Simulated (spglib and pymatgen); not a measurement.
The cell below is in an arbitrary setting: basis, origin, orientation and order of atoms are not standard.

```
Rb2NaMoCl6
1.0
    6.68370     3.14572    -0.36093
   12.67070    -0.63607     1.77251
   11.58880     0.84047    -5.39317
Cl Mo Na Rb
6 1 1 2
Direct
  0.40804   0.06678   0.65411
  0.87910   0.06678   0.65411
  0.93698   0.06678   0.12517
  0.35016   0.59572   0.65411
  0.40804   0.59572   0.12517
  0.87910   0.59572   0.12517
  0.64357   0.83125   0.88964
  0.14357   0.33125   0.38964
  0.39357   0.08125   0.13964
  0.89357   0.58125   0.63964
```

Question: What is the symmetry of this crystal? Give space group, standard cell and sites.

Answer: Cubic, point group m-3m, Pearson symbol cF40; the primitive cell holds 10 atoms. Sites, in one of the equivalent choices of origin:

Space group Fm-3m (No. 225); a = b = c = 10.4592 Å, α = β = γ = 90.00°

```json
[
 {"atom": "Rb", "site": "8c", "symmetry": "-43m", "x": "0.2500", "y": "0.2500", "z": "0.2500"},
 {"atom": "Na", "site": "4b", "symmetry": "m-3m", "x": "0.5000", "y": "0.5000", "z": "0.5000"},
 {"atom": "Mo", "site": "4a", "symmetry": "m-3m", "x": "0.0000", "y": "0.0000", "z": "0.0000"},
 {"atom": "Cl", "site": "24e", "symmetry": "4m.m", "x": "0.0000", "y": "0.0000", "z": "0.2355"}
]
```

Structure: Materials Project mp-1110678, relaxed with DFT. By spglib and pymatgen, symprec 0.01 Å.
